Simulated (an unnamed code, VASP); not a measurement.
# Sr2C in two plane-wave programs, part 2 of 2

Aim: how closely do two programs agree when they are given the same cell, functional and k mesh? The cell is generated by rule, not measured, and may not be a known phase. The cell is taken from a series of runs on this material, whose earlier steps may have relaxed, scaled, displaced or heated it; both programs get it as it stands.

VASP 6.6.1 and the unnamed code.

So far: Set-up; the unnamed code: zone-centre phonons, PBE.

## 3. VASP: zone-centre phonons, PBE

Level of this step: PBE; plane waves and PAW (C, Sr_sv); invented cell (VASP).

The same cell, functional, mesh and smearing now go to VASP, with its own data sets.

Lines of VASP's logs that name or quote its potential files are left out.

INCAR

```
SYSTEM = Sr2C
PREC = Accurate
ENCUT = 600
EDIFF = 1E-08
NELM = 120
ISMEAR = 1
SIGMA = 0.15
LREAL = .FALSE.
ALGO = Normal
GGA = PE
NBANDS = 30
LORBIT = 11
LWAVE = .FALSE.
LCHARG = .FALSE.
ISIF = 2
IBRION = 8
LASPH = .TRUE.
GGA_COMPAT = .FALSE.
KPAR = 2
```

POSCAR

```
Sr2C
1.0
    5.9912354486      0.0000000000      0.0000000000
    0.0000000000      5.9912354486      0.0000000000
    0.0000000000      0.0000000000      5.9912354486
C Sr
2 4
Direct
    0.0000000000      0.0000000000      0.0000000000
    0.5000000000      0.5000000000      0.5000000000
    0.2500000000      0.2500000000      0.2500000000
    0.7500000000      0.7500000000      0.2500000000
    0.7500000000      0.2500000000      0.7500000000
    0.2500000000      0.7500000000      0.7500000000
```

KPOINTS

```
Automatic mesh
0
Gamma
6 6 6
0 0 0
```

The projector-augmented-wave data sets are C and Sr_sv (PBE family, release 64).

The run is started by

```
$ mpirun -np 2 vasp_std
```

Numbers of over 12 decimals in the logs are rounded to 6 here.

Log:

```text
[banner, memory and clock lines left out]
running    2 mpi-ranks, on    1 nodes
 distrk:  each k-point on    1 cores,    2 groups
 distr:  one band on    1 cores,    1 groups

 POSCAR found type information on POSCAR C Sr
 POSCAR found :  2 types and       6 ions
 LDA part: xc-table for (Slater+PW92), standard interpolation
 POSCAR, INCAR and KPOINTS ok, starting setup
 FFT: planning ... GRIDC
 FFT: planning ... GRID_SOFT
 FFT: planning ... GRID
 WAVECAR not read
 entering main loop
       N       E                     dE             d eps       ncg     rms          rms(c)
DAV:   1     0.324343285916E+03    0.32434E+03   -0.23785E+04  1200   0.155E+03
DAV:   2     0.680234832259E+01   -0.31754E+03   -0.30430E+03  1368   0.329E+02
DAV:   3    -0.296330679432E+02   -0.36435E+02   -0.35688E+02  1908   0.825E+01
DAV:   4    -0.313248620610E+02   -0.16918E+01   -0.16868E+01  1632   0.195E+01
DAV:   5    -0.314593537232E+02   -0.13449E+00   -0.13447E+00  1746   0.408E+00    0.352E+01
DAV:   6    -0.237139540107E+02    0.77454E+01   -0.10085E+02  1414   0.247E+01    0.330E+01
DAV:   7    -0.199365973537E+02    0.37774E+01   -0.14286E+01  1404   0.109E+01    0.187E+01
DAV:   8    -0.197330051498E+02    0.20359E+00   -0.21221E+00  1368   0.654E+00    0.173E+00
DAV:   9    -0.197366844865E+02   -0.36793E-02   -0.10995E-01  1808   0.922E-01    0.917E-01
DAV:  10    -0.197372249571E+02   -0.54047E-03   -0.85591E-03  1596   0.366E-01    0.344E-01
DAV:  11    -0.197370434421E+02    0.18152E-03   -0.23898E-03  1572   0.173E-01    0.109E-01
DAV:  12    -0.197370485466E+02   -0.51045E-05   -0.86087E-04  1608   0.808E-02    0.538E-02
DAV:  13    -0.197370052225E+02    0.43324E-04   -0.12351E-04  1934   0.306E-02    0.972E-03
DAV:  14    -0.197370077204E+02   -0.24979E-05   -0.20920E-05  1672   0.152E-02    0.101E-02
DAV:  15    -0.197370068462E+02    0.87422E-06   -0.49547E-06  1726   0.572E-03    0.459E-03
DAV:  16    -0.197370068970E+02   -0.50753E-07   -0.35340E-07  1528   0.188E-03    0.132E-03
DAV:  17    -0.197370068606E+02    0.36322E-07   -0.24802E-08  1138   0.757E-04    0.765E-04
DAV:  18    -0.197370068646E+02   -0.39322E-08   -0.43124E-09   942   0.345E-04
   1 F= -.19737007E+02 E0= -.19737946E+02  d E =0.281727E-02
 Linear response reoptimize wavefunctions to high precision
DAV:   1    -0.197370068885E+02   -0.23938E-07   -0.14172E-09   936   0.169E-04
DAV:   2    -0.197370068884E+02    0.11414E-09   -0.71335E-10   936   0.114E-04
DAV:   3    -0.197370068887E+02   -0.29922E-09   -0.41761E-10   936   0.825E-05
 Linear response DOF=           2
 Linear response progress:
  Degree of freedom:   1/  2
       N       E                     dE             d eps       ncg     rms          rms(c)
RMM:   1    -0.119541896899E+00   -0.11954E+00   -0.23301E-03  5583   0.104E+00
RMM:   2    -0.114446427981E+00    0.50955E-02   -0.90949E-03  5531   0.228E-01    0.479E-01
RMM:   3    -0.114849576867E+00   -0.40315E-03   -0.17686E-03  5884   0.106E-01    0.218E-01
RMM:   4    -0.115325025491E+00   -0.47545E-03   -0.82265E-04  5840   0.746E-02    0.373E-02
RMM:   5    -0.115305457177E+00    0.19568E-04   -0.31984E-04  6893   0.228E-02    0.259E-02
RMM:   6    -0.115274820299E+00    0.30637E-04   -0.18678E-04  6373   0.131E-02    0.109E-02
RMM:   7    -0.115295167594E+00   -0.20347E-04   -0.14932E-04  7601   0.611E-03    0.499E-03
RMM:   8    -0.115292285173E+00    0.28824E-05   -0.12255E-04  7830   0.314E-03    0.316E-03
RMM:   9    -0.115285219535E+00    0.70656E-05   -0.99428E-05  7189   0.235E-03    0.883E-04
RMM:  10    -0.115284458850E+00    0.76068E-06   -0.80961E-05  8012   0.108E-03    0.494E-04
RMM:  11    -0.115283559418E+00    0.89943E-06   -0.60679E-05  8467   0.499E-04    0.279E-04
RMM:  12    -0.115282024848E+00    0.15346E-05   -0.37366E-05  7923   0.268E-04    0.147E-04
RMM:  13    -0.115281319158E+00    0.70569E-06   -0.28674E-05  8180   0.152E-04    0.623E-05
RMM:  14    -0.115280249109E+00    0.10700E-05   -0.19212E-05  8279   0.879E-05    0.341E-05
RMM:  15    -0.115279460912E+00    0.78820E-06   -0.11063E-05  8317   0.604E-05    0.162E-05
RMM:  16    -0.115279098565E+00    0.36235E-06   -0.75842E-06  8426   0.467E-05    0.109E-05
RMM:  17    -0.115278757134E+00    0.34143E-06   -0.40063E-06  8256   0.405E-05    0.733E-06
RMM:  18    -0.115278567800E+00    0.18933E-06   -0.20760E-06  7392   0.375E-05    0.666E-06
RMM:  19    -0.115278506822E+00    0.60978E-07   -0.14470E-06  6999   0.364E-05    0.492E-06
RMM:  20    -0.115278451746E+00    0.55076E-07   -0.92968E-07  6030   0.357E-05    0.542E-06
RMM:  21    -0.115278430785E+00    0.20961E-07   -0.70484E-07  5619   0.354E-05    0.468E-06
RMM:  22    -0.115278417110E+00    0.13674E-07   -0.58633E-07  5339   0.353E-05    0.483E-06
 first order change of Fermi-energy  -0.41426E-04
 force on displaced ion       1 direction 1 :  -3.673  -0.000   0.000
 Linear response progress:
  Degree of freedom:   2/  2
       N       E                     dE             d eps       ncg     rms          rms(c)
RMM:   1    -0.307009698710E+00   -0.30701E+00    0.74865E-01  6650   0.365E+00
RMM:   2    -0.305708668666E+00    0.13010E-02   -0.46151E-02  8178   0.801E-01    0.309E-01
RMM:   3    -0.307638862380E+00   -0.19302E-02   -0.71293E-03  9045   0.300E-01    0.225E-01
RMM:   4    -0.307251385814E+00    0.38748E-03   -0.23267E-03  9406   0.144E-01    0.171E-01
RMM:   5    -0.307371460108E+00   -0.12007E-03   -0.35934E-04  8043   0.799E-02    0.406E-02
RMM:   6    -0.307516027100E+00   -0.14457E-03   -0.88212E-05  9811   0.251E-02    0.127E-02
RMM:   7    -0.307602916345E+00   -0.86889E-04   -0.29445E-05  9775   0.124E-02    0.255E-03
RMM:   8    -0.307605442899E+00   -0.25266E-05   -0.12484E-05 10446   0.614E-03    0.162E-03
RMM:   9    -0.307611095992E+00   -0.56531E-05   -0.44513E-05 10718   0.329E-03    0.850E-04
RMM:  10    -0.307610988584E+00    0.10741E-06   -0.26960E-05 10329   0.205E-03    0.559E-04
RMM:  11    -0.307612480494E+00   -0.14919E-05   -0.14419E-05 11085   0.121E-03    0.271E-04
RMM:  12    -0.307613443057E+00   -0.96256E-06   -0.71544E-06 10446   0.769E-04    0.214E-04
RMM:  13    -0.307613520517E+00   -0.77460E-07   -0.31583E-06 11103   0.512E-04    0.162E-04
RMM:  14    -0.307613547576E+00   -0.27059E-07   -0.17680E-06 10342   0.370E-04    0.862E-05
RMM:  15    -0.307613484958E+00    0.62618E-07   -0.80268E-07  9509   0.287E-04    0.209E-05
RMM:  16    -0.307613492218E+00   -0.72600E-08   -0.43496E-07 10504   0.222E-04    0.224E-05
RMM:  17    -0.307613517772E+00   -0.25553E-07   -0.15057E-07 10170   0.186E-04    0.125E-05
RMM:  18    -0.307613506128E+00    0.11644E-07   -0.96373E-08 10255   0.161E-04    0.405E-06
RMM:  19    -0.307613500404E+00    0.57236E-08   -0.16901E-08  9730   0.145E-04    0.815E-06
 first order change of Fermi-energy  -0.15565E-03
 force on displaced ion       3 direction 1 :  -3.036  -1.816  -1.816
 Linear response finished
```

From OUTCAR (step 3):

```text
ion  position               nearest neighbor table
   1  0.000  0.000  0.000-   3 2.59   4 2.59   5 2.59   6 2.59
   2  0.500  0.500  0.500-   3 2.59   4 2.59   5 2.59   6 2.59
   3  0.250  0.250  0.250-   1 2.59   2 2.59   4 4.24   5 4.24   6 4.24   5 4.24   6 4.24   4 4.24
                             6 4.24   6 4.24   4 4.24   5 4.24   5 4.24   4 4.24
   4  0.750  0.750  0.250-   1 2.59   2 2.59   3 4.24   5 4.24   6 4.24   5 4.24   6 4.24   3 4.24
                             5 4.24   5 4.24   3 4.24   6 4.24   6 4.24   3 4.24
   5  0.750  0.250  0.750-   1 2.59   2 2.59   3 4.24   4 4.24   6 4.24   3 4.24   4 4.24   4 4.24
                             6 4.24   4 4.24   3 4.24   6 4.24   3 4.24   6 4.24
   6  0.250  0.750  0.750-   1 2.59   2 2.59   3 4.24   4 4.24   5 4.24   3 4.24   4 4.24   3 4.24
                             5 4.24   3 4.24   4 4.24   5 4.24   4 4.24   5 4.24

  LATTYP: Found a simple cubic cell.
 ALAT       =     5.9912354486

 Subroutine GETGRP returns: Found 48 space group operations
 (whereof 24 operations were pure point group operations)

The static configuration has the point symmetry T_d .
 The point group associated with its full space group is O_h .

 Found     20 irreducible k-points:

   k-points           NKPTS =     20   k-points in BZ     NKDIM =     20   number of bands    NBANDS=     30

   dimension x,y,z NGX =    48 NGY =   48 NGZ =   48
   dimension x,y,z NGXF=    96 NGYF=   96 NGZF=   96

   ENCUT  =  600.0 eV  44.10 Ry    6.64 a.u.  11.97 11.97 11.97*2*pi/ulx,y,z

   NELECT =      48.0000    total number of electrons

 k-points in reciprocal lattice and weights: Automatic mesh
   0.00000000  0.00000000  0.00000000       0.005
   0.16666667  0.00000000  0.00000000       0.028
   0.33333333  0.00000000  0.00000000       0.028
   0.50000000  0.00000000  0.00000000       0.014
   0.16666667  0.16666667  0.00000000       0.056
   0.33333333  0.16666667  0.00000000       0.111
   0.50000000  0.16666667  0.00000000       0.056
   0.33333333  0.33333333  0.00000000       0.056
   0.50000000  0.33333333  0.00000000       0.056
[...]
0.50000000  0.50000000  0.33333333       0.028
   0.50000000  0.50000000  0.50000000       0.005

 average (electrostatic) potential at core
       1 -52.4763       2 -52.4763       3 -39.8547       4 -39.8547       5 -39.8547
       6 -39.8547

  Total        0.1624072      0.1624072      0.1624072     -0.0000000      0.0000000      0.0000000
  in kB        1.2099479      1.2099479      1.2099479     -0.0000000      0.0000000      0.0000000
  external PRESSURE =       1.2099479 kB  Pullay stress =       0.0000000 kB

  energy-cutoff  :      600.00
  volume of cell :      215.05
      direct lattice vectors                 reciprocal lattice vectors
     5.991235449  0.000000000  0.000000000     0.166910483  0.000000000  0.000000000
[...]
2.99562      2.99562      2.99562         0.000000      0.000000      0.000000
      1.49781      1.49781      1.49781         0.000000      0.000000     -0.000000
      4.49343      4.49343      1.49781        -0.000000      0.000000     -0.000000
      4.49343      1.49781      4.49343        -0.000000      0.000000      0.000000
      1.49781      4.49343      4.49343        -0.000000     -0.000000     -0.000000
 -----------------------------------------------------------------------------------
    total drift:                               -0.000000     -0.000000      0.000000

 Eigenvectors and eigenvalues of the dynamical matrix
 ----------------------------------------------------

   1 f  =    9.711624 THz    61.019933 2PiTHz  323.944906 cm-1    40.164031 meV
             X         Y         Z           dx          dy          dz
      0.000000  0.000000  0.000000     0.389136    0.054692    0.587862
      2.995618  2.995618  2.995618    -0.389136   -0.054692   -0.587862
      1.497809  1.497809  1.497809     0.000000    0.000000    0.000000
      4.493427  4.493427  1.497809    -0.000000   -0.000000    0.000000
      4.493427  1.497809  4.493427     0.000000   -0.000000    0.000000
      1.497809  4.493427  4.493427    -0.000000    0.000000   -0.000000

   2 f  =    9.711624 THz    61.019933 2PiTHz  323.944906 cm-1    40.164031 meV
             X         Y         Z           dx          dy          dz
      0.000000  0.000000  0.000000     0.584799   -0.132462   -0.374785
      2.995618  2.995618  2.995618    -0.584799    0.132462    0.374785
      1.497809  1.497809  1.497809    -0.000000   -0.000000   -0.000000
      4.493427  4.493427  1.497809     0.000000   -0.000000   -0.000000
      4.493427  1.497809  4.493427     0.000000    0.000000   -0.000000
      1.497809  4.493427  4.493427     0.000000    0.000000   -0.000000

   3 f  =    9.711624 THz    61.019933 2PiTHz  323.944906 cm-1    40.164031 meV
             X         Y         Z           dx          dy          dz
      0.000000  0.000000  0.000000    -0.081136   -0.692432    0.118129
      2.995618  2.995618  2.995618     0.081136    0.692432   -0.118129
      1.497809  1.497809  1.497809    -0.000000   -0.000000   -0.000000
      4.493427  4.493427  1.497809    -0.000000   -0.000000    0.000000
      4.493427  1.497809  4.493427     0.000000   -0.000000   -0.000000
      1.497809  4.493427  4.493427    -0.000000   -0.000000   -0.000000

   4 f  =    8.842233 THz    55.557388 2PiTHz  294.945142 cm-1    36.568521 meV
             X         Y         Z           dx          dy          dz
      0.000000  0.000000  0.000000    -0.090143    0.265024   -0.532663
      2.995618  2.995618  2.995618    -0.090143    0.265024   -0.532663
      1.497809  1.497809  1.497809     0.091474    0.124506    0.050319
      4.493427  4.493427  1.497809    -0.205861   -0.172829    0.147938
      4.493427  1.497809  4.493427     0.239412   -0.223148    0.198256
      1.497809  4.493427  4.493427    -0.057923    0.074188    0.000000

   5 f  =    8.842233 THz    55.557388 2PiTHz  294.945142 cm-1    36.568521 meV
             X         Y         Z           dx          dy          dz
      0.000000  0.000000  0.000000    -0.453704   -0.379125   -0.111850
      2.995618  2.995618  2.995618    -0.453704   -0.379125   -0.111850
      1.497809  1.497809  1.497809     0.221466    0.228402    0.253260
      4.493427  4.493427  1.497809     0.159031    0.165967   -0.211629
      4.493427  1.497809  4.493427     0.009837   -0.087293    0.041630
      1.497809  4.493427  4.493427    -0.052599   -0.024857    0.000000

   6 f  =    8.842233 THz    55.557388 2PiTHz  294.945142 cm-1    36.568521 meV
             X         Y         Z           dx          dy          dz
      0.000000  0.000000  0.000000    -0.384864    0.384864    0.256618
      2.995618  2.995618  2.995618    -0.384864    0.384864    0.256618
      1.497809  1.497809  1.497809    -0.107417   -0.035829   -0.047756
      4.493427  4.493427  1.497809     0.035829    0.107417   -0.047756
      4.493427  1.497809  4.493427     0.107417   -0.107417    0.167077
      1.497809  4.493427  4.493427     0.250662   -0.250662   -0.262589

   7 f  =    4.524828 THz    28.430330 2PiTHz  150.932001 cm-1    18.713175 meV
             X         Y         Z           dx          dy          dz
      0.000000  0.000000  0.000000    -0.000000    0.000000   -0.000000
      2.995618  2.995618  2.995618     0.000000   -0.000000   -0.000000
      1.497809  1.497809  1.497809    -0.288675   -0.288675   -0.288675
      4.493427  4.493427  1.497809     0.288675    0.288675   -0.288675
      4.493427  1.497809  4.493427     0.288675   -0.288675    0.288675
      1.497809  4.493427  4.493427    -0.288675    0.288675    0.288675

   8 f  =    3.221937 THz    20.244026 2PiTHz  107.472243 cm-1    13.324854 meV
             X         Y         Z           dx          dy          dz
      0.000000  0.000000  0.000000    -0.000000    0.000000   -0.000000
      2.995618  2.995618  2.995618    -0.000000    0.000000    0.000000
      1.497809  1.497809  1.497809    -0.210641   -0.197538    0.408178
      4.493427  4.493427  1.497809     0.210641    0.197538    0.408178
      4.493427  1.497809  4.493427     0.210641   -0.197538   -0.408178
      1.497809  4.493427  4.493427    -0.210641    0.197538   -0.408178

   9 f  =    3.221937 THz    20.244026 2PiTHz  107.472243 cm-1    13.324854 meV
             X         Y         Z           dx          dy          dz
      0.000000  0.000000  0.000000     0.000000   -0.000000   -0.000000
      2.995618  2.995618  2.995618    -0.000000    0.000000   -0.000000
      1.497809  1.497809  1.497809     0.349710   -0.357275    0.007565
      4.493427  4.493427  1.497809    -0.349710    0.357275    0.007565
      4.493427  1.497809  4.493427    -0.349710   -0.357275   -0.007565
      1.497809  4.493427  4.493427     0.349710    0.357275   -0.007565

  10 f  =    1.990498 THz    12.506665 2PiTHz   66.395851 cm-1     8.232033 meV
             X         Y         Z           dx          dy          dz
      0.000000  0.000000  0.000000    -0.000000   -0.000000    0.000000
      2.995618  2.995618  2.995618    -0.000000   -0.000000    0.000000
      1.497809  1.497809  1.497809    -0.280730   -0.217892    0.498622
      4.493427  4.493427  1.497809    -0.245162   -0.253460   -0.498622
      4.493427  1.497809  4.493427     0.245162    0.217892   -0.027270
      1.497809  4.493427  4.493427     0.280730    0.253460    0.027270

  11 f  =    1.990498 THz    12.506665 2PiTHz   66.395851 cm-1     8.232033 meV
             X         Y         Z           dx          dy          dz
      0.000000  0.000000  0.000000    -0.000000   -0.000000   -0.000000
      2.995618  2.995618  2.995618    -0.000000   -0.000000   -0.000000
      1.497809  1.497809  1.497809     0.327306   -0.350985    0.023679
      4.493427  4.493427  1.497809    -0.377975    0.354296   -0.023679
      4.493427  1.497809  4.493427     0.377975    0.350985   -0.026990
      1.497809  4.493427  4.493427    -0.327306   -0.354296    0.026990

  12 f  =    1.990498 THz    12.506665 2PiTHz   66.395851 cm-1     8.232033 meV
             X         Y         Z           dx          dy          dz
      0.000000  0.000000  0.000000    -0.000000    0.000000    0.000000
      2.995618  2.995618  2.995618    -0.000000    0.000000    0.000000
      1.497809  1.497809  1.497809    -0.253103    0.281660   -0.028557
      4.493427  4.493427  1.497809    -0.216866    0.245422    0.028557
      4.493427  1.497809  4.493427     0.216866   -0.281660   -0.498526
      1.497809  4.493427  4.493427     0.253103   -0.245422    0.498526

  13 f  =    0.023878 THz     0.150028 2PiTHz    0.796474 cm-1     0.098750 meV
             X         Y         Z           dx          dy          dz
      0.000000  0.000000  0.000000    -0.018062    0.175211   -0.012003
      2.995618  2.995618  2.995618    -0.018062    0.175211   -0.012003
      1.497809  1.497809  1.497809    -0.052554    0.481033   -0.035825
      4.493427  4.493427  1.497809    -0.052998    0.480588   -0.030006
      4.493427  1.497809  4.493427    -0.046066    0.479919   -0.029338
      1.497809  4.493427  4.493427    -0.046510    0.480364   -0.036494
    [... 43 further lines ...]
      4.493427  1.497809  4.493427     0.198437    0.174931   -0.277127
      1.497809  4.493427  4.493427    -0.035744    0.409112    0.235449

 ELASTIC MODULI CONTR FROM IONIC RELAXATION (kBar)
 Direction    XX          YY          ZZ          XY          YZ          ZX
 --------------------------------------------------------------------------------
 XX          -0.0000      0.0000      0.0000      0.0000     -0.0000      0.0000
 YY           0.0000     -0.0000      0.0000     -0.0000      0.0000     -0.0000
 ZZ           0.0000      0.0000     -0.0000      0.0000     -0.0000      0.0000
 XY           0.0000     -0.0000      0.0000   -133.5061     -0.0000     -0.0000
 YZ          -0.0000      0.0000     -0.0000     -0.0000   -133.5061     -0.0000
 ZX           0.0000     -0.0000      0.0000     -0.0000     -0.0000   -133.5061
 --------------------------------------------------------------------------------
```

## 4. Comparison

Known differences besides the potentials themselves: the cutoff is 420 eV in the unnamed code and 600 eV in VASP. Total energies have different zeros and are not compared.

The two programs side by side:

```csv
quantity,unnamed code,VASP,difference
"optical mode 1 to 3 (imaginary, printed as negative) (cm⁻¹)",-91.9,-87.4,-4.5
optical mode 4 to 6 (cm⁻¹),66.7,66.4,+0.41 %
optical mode 7 to 8 (cm⁻¹),106.2,107.5,-1.14 %
optical mode 9 (cm⁻¹),148.9,150.9,-1.36 %
optical mode 10 to 12 (cm⁻¹),288.5,294.9,-2.18 %
optical mode 13 to 15 (cm⁻¹),320.0,323.9,-1.22 %
```

Modes are paired by rising frequency, not by their patterns, so a pair may set unlike modes beside each other; they are those without the splitting of longitudinal modes.

## 5. What came out

```yaml
r_m_s_difference_of_the_optical_zone_centre_modes_each_program_s_sorted_by_frequency_zone_centre_phonons_pbe: 4.0 cm⁻¹
difference_in_optical_mode_10_to_12_zone_centre_phonons_pbe: -2.2 %
```

The r.m.s. difference of the optical zone-centre modes, each program's sorted by frequency is 4.0 cm⁻¹ (zone-centre phonons, PBE). Among the rows given in per cent, the largest difference of the zone-centre phonons, PBE pair is in optical mode 10 to 12, -2.2 %. Such differences can come from data sets, numerical settings and the points named under the comparisons, not from the functional's error against experiment.

[Lines on the potential files, build, host, timing and source positions are cut from VASP's logs without a mark.]

[Logs are printed without paths, hosts, clocks, repeated set-up lines and the standing remarks that a program may print on its own settings, such as how far it seeks lower states.]

[Hosts, paths, dates, database ids (printed as entryN), source tags and the programs' standing remarks are cut or masked in the printed files.]

[VASP runs that did not converge can be left out without a line of their own.]
